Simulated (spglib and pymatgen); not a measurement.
HoCuAs2 in P4/nmm

Space group P4/nmm, origin choice 1 (No. 129); a = b = 3.863 Å, c = 9.873 Å, α = β = γ = 90.00°

| atom | site | symmetry | x | y | z |
|---|---|---|---|---|---|
| Ho | 2c | 4mm | 0.5000 | 0.0000 | 0.2364 |
| Cu | 2b | -4m2 | 0.5000 | 0.5000 | 0.5000 |
| As | 2a | -4m2 | 0.0000 | 0.0000 | 0.0000 |
| As | 2c | 4mm | 0.0000 | 0.5000 | 0.3405 |

Expand the sites to the full conventional cell.

8 atoms, in fractional coordinates:

| atom | x | y | z |
|---|---|---|---|
| Ho | 0.0000 | 0.5000 | 0.7636 |
| Ho | 0.5000 | 0.0000 | 0.2364 |
| Cu | 0.0000 | 0.0000 | 0.5000 |
| Cu | 0.5000 | 0.5000 | 0.5000 |
| As | 0.0000 | 0.0000 | 0.0000 |
| As | 0.5000 | 0.5000 | 0.0000 |
| As | 0.0000 | 0.5000 | 0.3405 |
| As | 0.5000 | 0.0000 | 0.6595 |

Coordinates from mp-21364 of the Materials Project (computed, not measured). Worked out with spglib and pymatgen to 0.01 Å.
